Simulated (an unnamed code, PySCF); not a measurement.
Species: SiF, net charge 0, doublet state. 
Geometry from a B3LYP-D3(BJ)/def2-TZVP (unnamed code) optimisation:
```
Si
F 1 1.6188
```
Charge 0, spin multiplicity 2.

Total electronic energies in hartree. Cores are frozen in the correlated levels unless marked. UHF or UKS for open shells. Spin-orbit coupling is left out. No relativistic terms. FCI takes restricted orbitals. Basis-set limits of correlation are two-point, X^-3; Hartree-Fock from the larger set (for Q and 5 zeta extrapolated as (X+1)exp(-9√X)). The bracket is a focal-point correction in the basis named.

```json
[
 {"level": "HF/def2-QZVPP", "program": "unnamed code", "energy (Eh)": "-388.43267"},
 {"level": "HF/CBS(cc-pV(Q+d)Z,cc-pV(5+d)Z)", "program": "unnamed code", "energy (Eh)": "-388.4338"},
 {"level": "RI-HF/def2-TZVPP", "program": "unnamed code", "energy (Eh)": "-388.41872"},
 {"level": "RI-HF/def2-QZVPPD", "program": "unnamed code", "energy (Eh)": "-388.43280"},
 {"level": "r2SCAN-D3(BJ)/def2-TZVPD", "program": "unnamed code + dftd3", "energy (Eh)": "-389.29355"},
 {"level": "PBE0-D4/def2-TZVPD", "program": "unnamed code + dftd4", "energy (Eh)": "-389.14708"},
 {"level": "TPSSh-D4/def2-TZVPD", "program": "PySCF + dftd4", "energy (Eh)": "-389.37350"},
 {"level": "r2SCAN0-D4/def2-TZVPD", "program": "unnamed code + dftd4", "energy (Eh)": "-389.27589"},
 {"level": "PW6B95-D4/def2-TZVPD", "program": "PySCF + dftd4", "energy (Eh)": "-389.72757"},
 {"level": "CAM-B3LYP/def2-TZVPD", "program": "unnamed code", "energy (Eh)": "-389.35268"},
 {"level": "LC-wPBE/def2-TZVPD", "program": "unnamed code", "energy (Eh)": "-389.21000"},
 {"level": "MP2/CBS(aug-cc-pV(T+d)Z,aug-cc-pV(Q+d)Z)", "program": "unnamed code", "energy (Eh)": "-388.8103"},
 {"level": "SCS-MP2/6-31G", "program": "unnamed code", "energy (Eh)": "-388.44312"},
 {"level": "SCS-MP2/6-31G*", "program": "unnamed code", "energy (Eh)": "-388.56588"},
 {"level": "SCS-MP2/cc-pV(D+d)Z", "program": "unnamed code", "energy (Eh)": "-388.60661"},
 {"level": "CCSD/def2-TZVPPD", "program": "unnamed code", "energy (Eh)": "-388.76136"},
 {"level": "CCSD/cc-pV(Q+d)Z", "program": "unnamed code", "energy (Eh)": "-388.79789"},
 {"level": "CCSD/cc-pV(5+d)Z", "program": "unnamed code", "energy (Eh)": "-388.81087"},
 {"level": "CCSD/CBS(def2-TZVPPD,def2-QZVPPD)", "program": "unnamed code", "energy (Eh)": "-388.8182"},
 {"level": "CCSD(T)/cc-pVTZ", "program": "unnamed code", "energy (Eh)": "-388.76636"},
 {"level": "FCI/STO-3G", "program": "unnamed code", "energy (Eh)": "-383.62559"},
 {"level": "RI-MP2/CBS(def2-TZVPP,def2-QZVPP)+[CCSD(T)-MP2]/def2-SVP", "program": "unnamed code", "energy (Eh)": "-388.8317"},
 {"level": "CCSD(T)/CBS(cc-pV(Q+d)Z,cc-pV(5+d)Z)", "program": "unnamed code", "energy (Eh)": "-388.8362"}
]
```

Totals of different functionals don't rank their quality; only differences between species are comparable.
